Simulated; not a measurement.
Dissociation curve of SeH (cation, charge +1), lowest triplet found (which spin is the ground state isn't settled by this scan).

Levels of theory: CASSCF(6,5)/cc-pVTZ.

The active space was taken from AVAS on the full valence shells. The lowest solution found at each distance is kept, so the active orbitals can change their character along the curve. Natural occupation numbers of the active orbitals:

| R / Å | occupations |
|---|---|
| 1.09 | 1.99 1.99 1.00 1.00 0.02 |
| 1.17 | 1.99 1.99 1.00 1.00 0.02 |
| 1.25 | 1.99 1.98 1.00 1.00 0.02 |
| 1.32 | 1.99 1.98 1.00 1.00 0.03 |
| 1.36 | 1.99 1.98 1.00 1.00 0.03 |
| 1.44 | 1.99 1.97 1.00 1.00 0.03 |
| 1.47 | 1.99 1.97 1.00 1.00 0.04 |
| 1.54 | 2.00 1.96 1.00 1.00 0.04 |
| 1.57 | 2.00 1.96 1.00 1.00 0.05 |
| 1.63 | 2.00 1.95 1.00 1.00 0.05 |
| 1.70 | 2.00 1.94 1.00 1.00 0.06 |
| 1.79 | 2.00 1.92 1.00 1.00 0.08 |
| 1.92 | 2.00 1.89 1.00 1.00 0.11 |
| 2.03 | 2.00 1.86 1.00 1.00 0.15 |
| 2.22 | 2.00 1.77 1.00 1.00 0.23 |
| 2.40 | 2.00 1.67 1.00 1.00 0.33 |
| 2.68 | 2.00 1.49 1.00 1.00 0.51 |
| 3.00 | 2.00 1.31 1.00 1.00 0.69 |
| 3.32 | 2.00 1.19 1.00 1.00 0.81 |
| 3.79 | 2.00 1.09 1.00 1.00 0.91 |
| 4.40 | 2.00 1.04 1.00 1.00 0.96 |
| 5.14 | 2.00 1.01 1.00 1.00 0.99 |
